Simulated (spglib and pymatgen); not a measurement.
**BaVO3 structure problem**

Space group P-3m1 (No. 164); a = b = 5.7779 Å, c = 11.7410 Å, α = β = 90.00°, γ = 120.00°

| atom | site | symmetry | x | y | z |
|---|---|---|---|---|---|
| Ba | 2d | 3m. | 0.3333 | 0.6667 | 0.4056 |
| Ba | 2d | 3m. | 0.6667 | 0.3333 | 0.2100 |
| Ba | 1a | -3m. | 0.0000 | 0.0000 | 0.0000 |
| V | 1b | -3m. | 0.0000 | 0.0000 | 0.5000 |
| V | 2d | 3m. | 0.3333 | 0.6667 | 0.0917 |
| V | 2c | 3m. | 0.0000 | 0.0000 | 0.2766 |
| O | 6i | .m. | 0.3000 | 0.1500 | 0.3995 |
| O | 6i | .m. | 0.1664 | 0.3328 | 0.1998 |
| O | 3e | .2/m. | 0.0000 | 0.5000 | 0.0000 |

Q: List the spots of the zero-order Laue zone for the beam along [112].

A: one of each Friedel pair, out to 0.82 1/Å (kinematic intensities, thin crystal, no double diffraction; above 0.5 % of the strongest):

| hkl | g (1/Å) | d (Å) | I (%) |
|---|---|---|---|
| 1 -1 0 | 0.200 | 5.004 | 1.4 |
| 2 -2 0 | 0.400 | 2.502 | 1.6 |
| 2 0 -1 | 0.409 | 2.447 | 20 |
| 0 2 -1 | 0.409 | 2.447 | 2.7 |
| 1 -3 1 | 0.536 | 1.867 | 1.0 |
| 3 -3 0 | 0.600 | 1.668 | 100 |
| 3 1 -2 | 0.740 | 1.351 | 4.6 |
| 1 3 -2 | 0.740 | 1.351 | 0.8 |
| 4 0 -2 | 0.817 | 1.223 | 2.2 |
| 0 4 -2 | 0.817 | 1.223 | 31 |

Coordinates from mp-19150 of the Materials Project (computed, not measured). Analysis: spglib and pymatgen, 0.01 Å.
